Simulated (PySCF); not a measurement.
2,3-dichlorobuta-1,3-diene (C4H4Cl2), SMILES ClC(C(=C)Cl)=C.

Geometry: B3LYP-D3(BJ)/def2-SVP. One conformer was computed; it need not be the lowest.

Two levels are set side by side: PBE/def2-TZVP (PySCF) and ωB97X/def2-TZVP (PySCF). Same geometry, gas phase. Differences are taken from unrounded values.

```json
[
 {"quantity": "orbital gap (eV)", "ωB97X": "10.00"},
 {"quantity": "highest occupied level (eV)", "ωB97X": "-9.54"},
 {"quantity": "lowest empty level (eV)", "ωB97X": "0.46"},
 {"quantity": "mean polarisability (bohr³)", "ωB97X": "73.3"}
]
```

Question: What does PBE give, and how far is it from ωB97X? (An estimate is asked for; the answer gives what the named calculation found.)

Answer: 
| quantity | PBE | PBE minus ωB97X |
|---|---|---|
| orbital gap (eV) | 3.75 | -6.24 |
| highest occupied level (eV) | -6.27 | 3.27 |
| lowest empty level (eV) | -2.51 | -2.97 |
| mean polarisability (bohr³) | 76.0 | 2.7 |

Without exact exchange PBE keeps part of each electron's self-repulsion, which lifts occupied levels and narrows the gap. PBE's more diffuse valence density responds more strongly to a field. Differences between two approximate levels are no errors against the true value.

Rough cost on one machine, each run with all the roots and properties that it gave: ωB97X against PBE within a factor of 2.
